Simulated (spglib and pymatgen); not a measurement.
# Nb$_{2}$B$_{2}$Os: a form to analyse

An unreduced description of a crystal follows.

```
CELL_PARAMETERS angstrom
      5.92948     0.00000    -6.89760
      0.00000     0.00000     6.89760
      0.00000    -5.92948     0.00000
ATOMIC_POSITIONS crystal
  B  0.40092 0.81478 0.29126
  B  0.40092 0.31478 0.29126
  B  0.67468 0.58854 0.79126
  B  0.17468 0.58854 0.51750
  B  0.67468 0.08854 0.79126
  B  0.17468 0.08854 0.51750
  B  0.90092 0.31478 0.01750
  B  0.90092 0.81478 0.01750
  Nb 0.45206 0.11592 0.59001
  Nb 0.95206 0.11592 0.71875
  Nb 0.10217 0.26603 0.24012
  Nb 0.60217 0.26603 0.06864
  Nb 0.12354 0.78740 0.21875
  Nb 0.97343 0.63729 0.74012
  Nb 0.47343 0.63729 0.56864
  Nb 0.62354 0.78740 0.09001
  Os 0.28780 0.23062 0.90438
  Os 0.78780 0.23062 0.40438
  Os 0.78780 0.67270 0.40438
  Os 0.28780 0.67270 0.90438
```

Problem. Reduce this cell to its standard setting and name the space group.

Solution. Tetragonal, point group 4/mmm, Pearson symbol tP20; the primitive cell holds 20 atoms. Sites, in one of the equivalent choices of origin:

Space group P4/mnc (No. 128); a = b = 5.9295 Å, c = 6.8976 Å, α = β = γ = 90.00°

| atom | site | symmetry | x | y | z |
|---|---|---|---|---|---|
| Nb | 8h | m.. | 0.3144 | 0.1643 | 0.0000 |
| B | 8g | ..2 | 0.1131 | 0.3869 | 0.2500 |
| Os | 4e | 4.. | 0.0000 | 0.0000 | 0.2790 |

Structure: Materials Project mp-1106338, relaxed with DFT. By spglib and pymatgen, symprec 0.01 Å.
